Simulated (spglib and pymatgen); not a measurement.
## Na₃Tl structure problem

An unreduced description of a crystal follows.

```
Na3Tl
1.0
    4.90923     4.90923     4.90923
   -4.90923     0.00000     4.90923
    4.90923     0.00000     0.00000
Na Tl
3 1
Cartesian
 -0.36534   3.78796   8.36886
 -0.36534   1.33335   5.91425
  2.08927   1.33335   3.45963
  2.08927   3.78796   5.91425
```

Problem. Determine the space group and list the independent atoms.

Solution. Cubic, point group m-3m, Pearson symbol cP4, Cu3Au type structure; the primitive cell holds 4 atoms. Sites, in one of the equivalent choices of origin:

Space group Pm-3m (No. 221); a = b = c = 4.909 Å, α = β = γ = 90.00°

```tsv
atom	site	symmetry	x	y	z
Na	3c	4/mm.m	0.0000	0.5000	0.5000
Tl	1a	m-3m	0.0000	0.0000	0.0000
```

Coordinates from mp-982773 of the Materials Project (computed, not measured). (spglib and pymatgen; tolerance 0.01 Å.)
